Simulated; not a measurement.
A user runs the unnamed code on a sheet of SrTe (2 atoms in the cell) and asks whether the run is sound. The aim is a self-consistent single point with DFT, PBE, plane waves, default PAW files.

Cell that was meant: a = 5.0705 Å, b = 5.0705 Å, c = 14.0000 Å, α = 90.00°, β = 90.00°, γ = 120.00°.

Part of the input:

Input for the unnamed code:
```yaml
# Sr2Te
crystal:
  lattice:
    - [5.07049300, 0.00000000, 0.00000000]
[...]
  atoms:
    - { symbol: Sr, position: [0.66666700, 0.33333300, 0.50000000] }
    - { symbol: Te, position: [0.33333300, 0.66666700, 0.50000000] }
    - { symbol: Sr, position: [0.65930200, 0.36670600, 0.49568400] }
basis:
  ecutwfc: 420.0
kpoints:
```

Log, with long lists cut:

```
WARN dft: RAYON_NUM_THREADS=1 ignored (pool sized by the plan → 1); use --threads N
Pseudopotentials: kind: paw
   [... lines left out ...]
Symmetry: 1 space group operations
Space group: P1 (ITA 1), of the structure as read, at distance tolerance 6.8e-5 Å
k-points: 13 of 25 (time reversal used)
Initial density: superposition of atomic densities (neutral atoms: chi_scale 0, normalization atom), corrected by the library's trained network
Initial wavefunctions: pseudopotential atomic-orbital guess
Eigensolver: davidson
Functional: x = pbe(κ = 0.804, μ = 0.2195149727645171), c = pbe(β = 0.06672455060314922)
SCF iter   1: F=—  HF=-45668.582209 eV  |F-HF|=—  |Δ(HF+E_count)|=         —  Δρ=3.10e0  dr2=4.48e4  ethr=1.77e-3  ⟨swp⟩=92.9  Hψ=17390  notcnv=15  defer=59
all-band conjugate gradients solve this SCF's bands
preconditioner: auto → Resta (q_TF=auto, 1.904 Å⁻¹)
   [... lines left out ...]
SCF iter  17: F=—  HF=-8586.519066 eV  |F-HF|=—  |Δ(HF+E_count)|=   5.12e-7  S|Δr|=   2.23e-8  Δρ=7.68e-6  dr2=1.95e-7  ethr=3.08e-9  ⟨swp⟩=4.1  Hψ=720  notcnv=0
SCF iter  18: F=—  HF=-8586.519110 eV  |F-HF|=—  |Δ(HF+E_count)|=   4.41e-5  S|Δr|=   9.54e-9  Δρ=6.89e-5  dr2=1.13e-5  ethr=2.78e-10  ⟨swp⟩=33.3  Hψ=4861  notcnv=0  recentre
SCF iter  19: F=-8586.519066 eV  HF=-8586.519066 eV  |F-HF|=1.81e-8  |Δ(HF+E_count)|=   4.41e-5  S|Δr|=   1.73e-8  Δρ=4.08e-6  dr2=3.48e-8  ethr=2.78e-10  ⟨swp⟩=12.1  Hψ=3264  notcnv=0
SCF 1 converged in 19 iterations: F = -8586.519066 eV  dr2 = 3.48e-8
Stability not checked (fill_not_monotonic)
Free energy (F): -8586.519066 eV
F+E_penalty+E_count: -8586.519066 eV  (lagrangian_ev)
Internal energy: -8586.519066 eV  (E = F + TS)
E sigma→0 (E₀):  -8586.519066 eV
Entropy (-TS):   0.000000 eV (0.000 meV/atom)
Fermi energy:    -0.004424 eV
--- Forces (eV/Å), atoms counted from 1 ---
  atom   1  Sr 21767.07502642 -26157.18223903 10786.64261974
  atom   2  Te    -1.55427686     0.68029402     0.05187231
  atom   3  Sr -21765.52040207 26156.50201771 -10786.69409922
--- Stress (GPa, compression-positive) ---
     1368.806731   -1640.535361     675.973314
    -1640.535370    1973.377690    -812.344075
      675.973330    -812.344089     335.001531
  P = ⅓ Tr σ = 1225.7287 GPa (12257.287 kbar)
  The stress holds the Pulay correction. Without it, at fixed plane waves, as pw.x and ABINIT print it: P = 1225.3012 GPa
```

Is anything amiss in this input, and did it matter?

The run is not sound. The fault is one atom entered twice. Two nuclei at or near one point give a huge ion-ion repulsion and overlapping cores, and the electron count is too high as well. To fix it, remove the duplicate atom. The run converged in 19 iterations without an error; against the sound input the largest force goes from 0.000 to 35700 eV/Å and the gap on the mesh goes from 2.885 to 1.920 eV.

An input that runs soundly differs in these lines (not the only fix; some lines may just follow from the change or write a value another way):
```diff
-# Sr2Te
+# SrTe
-    - { symbol: Sr, position: [0.65930200, 0.36670600, 0.49568400] }
```

With that input, the run converged in 7 iterations: free energy E − TS (on the zero of these files) -10526.1175 eV; top of the valence band (on the code's own zero) -2.27 eV; gap on the k-point mesh 2.89 eV; pressure averaged over the cell with its vacuum 1.71 GPa (DFT, PBE, plane waves, default PAW files).

On the sound input: the starting cell was generated: these elements placed on a structure prototype, without a prior relaxation; it need not be a known phase or ordering of this composition. Spin-orbit coupling is off.
